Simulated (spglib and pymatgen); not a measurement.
Space group Ima2 (No. 46); a = 23.169 Å, b = 5.509 Å, c = 5.410 Å, α = β = γ = 90.00°

| atom | site | symmetry | x | y | z |
|---|---|---|---|---|---|
| Sr | 8c | 1 | 0.6511 | 0.0163 | 0.4993 |
| Ho | 4a | ..2 | 0.0000 | 0.0000 | 0.5006 |
| Ga | 4b | m.. | 0.2500 | 0.4309 | 0.4628 |
| Cu | 8c | 1 | 0.0711 | 0.0007 | 0.0010 |
| O | 4b | m.. | 0.2500 | 0.3851 | 0.1100 |
| O | 8c | 1 | 0.0634 | 0.2502 | 0.2509 |
| O | 8c | 1 | 0.0607 | 0.7487 | 0.2499 |
| O | 8c | 1 | 0.6764 | 0.0439 | 0.0285 |

Do the factor-group analysis of the Γ-point phonons.

Point group mm2, 26 atoms in the primitive cell, 78 modes. Γ = 20A1 + 18A2 + 19B1 + 21B2. Acoustic: A1 + B1 + B2. IR active: 19A1 + 18B1 + 20B2. Raman active: 19A1 + 18A2 + 18B1 + 20B2. Silent: none. (Labels as in phonopy's character tables, standard setting.)…

Can this crystal be polar, piezoelectric or chiral, and how many independent tensor components has it?


| Property | Value |
|---|---|
| Point group | mm2 |
| Centre of inversion | no |
| Chiral (Sohncke) group | no |
| Spontaneous polarisation | allowed, components z |
| Dielectric tensor | 3 independent; non-zero ε11, ε22, ε33 |
| Piezoelectric tensor | 5 independent; non-zero d15, d24, d31, d32, d33 |
| Elastic tensor | 9 independent; non-zero C11, C12, C13, C22, C23, C33, C44, C55, C66 |

(Cartesian frame: a along x, b in the xy plane; Voigt indices.)

The structure is the DFT-relaxed one (GGA, GGA+U or r2SCAN) of Materials Project entry mp-541325. Analysis: spglib and pymatgen, 0.01 Å.
